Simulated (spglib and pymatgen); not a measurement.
Space group I-42m (No. 121); a = b = 5.644 Å, c = 11.155 Å, α = β = γ = 90.00°

```csv
atom,site,symmetry,x,y,z
Fe,2a,-42m,0.0000,0.0000,0.0000
Cu,4d,-4..,0.0000,0.5000,0.2500
Ge,2b,-42m,0.0000,0.0000,0.5000
Se,8i,..m,0.2546,0.2546,0.3717
```

All Se atoms are moved by 0.15 Å along [010], the rest is kept.

**Question.** What space group results, and how do the sites split?

**Answer.** Monoclinic, point group 2 (order 2, from 8), Pearson symbol mS16. (No energy is implied.) Sites in one of the equivalent settings:

Space group C2 (No. 5); a = 12.501 Å, b = c = 5.644 Å, α = γ = 90.00°, β = 116.84°

```json
[
 {"atom": "Fe", "site": "2a", "symmetry": "2", "x": "0.0000", "y": "0.0000", "z": "0.0000"},
 {"atom": "Cu", "site": "4c", "symmetry": "1", "x": "0.2500", "y": "0.5000", "z": "0.2500"},
 {"atom": "Ge", "site": "2b", "symmetry": "2", "x": "0.0000", "y": "0.5000", "z": "0.5000"},
 {"atom": "Se", "site": "4c", "symmetry": "1", "x": "0.1283", "y": "0.2720", "z": "0.3737"},
 {"atom": "Se", "site": "4c", "symmetry": "1", "x": "0.3717", "y": "0.2811", "z": "0.1171"}
]
```

Structure: Materials Project mp-1087471, relaxed with DFT. By spglib and pymatgen, symprec 0.01 Å.
